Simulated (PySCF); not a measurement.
C2H7BS, singlet, geometry from GFN2-xTB. Base run: CAMB3LYP/6-31G, TDA run with PySCF.

PySCF was given this input:
```python
from pyscf import gto, scf, dft, tdscf

mol = gto.Mole()
mol.atom = '''
    B    -0.313550   -0.259293    1.157412
    H    -1.020687   -0.785876    1.926322
    C     0.925491    0.612258    1.595559
    H     1.857103    0.229136    1.177228
    H     1.047704    0.651817    2.674828
    H     0.837946    1.640385    1.241698
    S    -0.748405   -0.518017   -0.528183
    C     0.507296    0.406446   -1.483612
    H     0.461022    1.458662   -1.222777
    H     0.269221    0.272622   -2.533216
    H     1.493201    0.005765   -1.271895
'''
mol.basis = '6-31g'
mol.charge = 0
mol.spin = 0
mol.verbose = 4
mol.build()

mf = dft.RKS(mol)
mf.xc = 'camb3lyp'
mf.kernel()
td = mf.TDA()
td.nstates = 5
td.kernel()
td.analyze()
```

The base run was repeated with changes; each row names its change, and settings that it needs were set with it.

| change | first excitation (eV) | oscillator strength of the first | second (eV) | core-seconds (rough) |
|---|---|---|---|---|
| base | 6.41 | 0.002 | 6.82 | 90 |
| functional = wb97x | … | 0.002 | … | 90 |
| functional = b3lyp | … | 0.003 | … | 40 |
| functional = lc_wpbe | 6.61 | 0.002 | 7.00 | 90 |
| functional = blyp | … | 0.003 | … | 40 |
| functional = bhandhlyp | 6.66 | 0.002 | 7.00 | 60 |
| nstates = 10 | 6.41 | 0.002 | 6.82 | 100 |
| nstates = 15 | 6.41 | 0.002 | 6.82 | 100 |
| states = triplets | 5.06 | - | 5.97 | 80 |
| response = full linear response | 6.39 | 0.002 | 6.62 | 200 |
| conv_tol = 1e-3 | 6.41 | 0.002 | 6.82 | 60 |

Task: What belongs in the gaps?

Result: 
- functional = wb97x, first excitation (eV): 6.57
- functional = wb97x, second (eV): 6.92
- functional = b3lyp, first excitation (eV): 6.20
- functional = b3lyp, second (eV): 6.64
- functional = blyp, first excitation (eV): 5.88
- functional = blyp, second (eV): 6.42

An iterative solver can miss low states, so a row lists the states that it found.
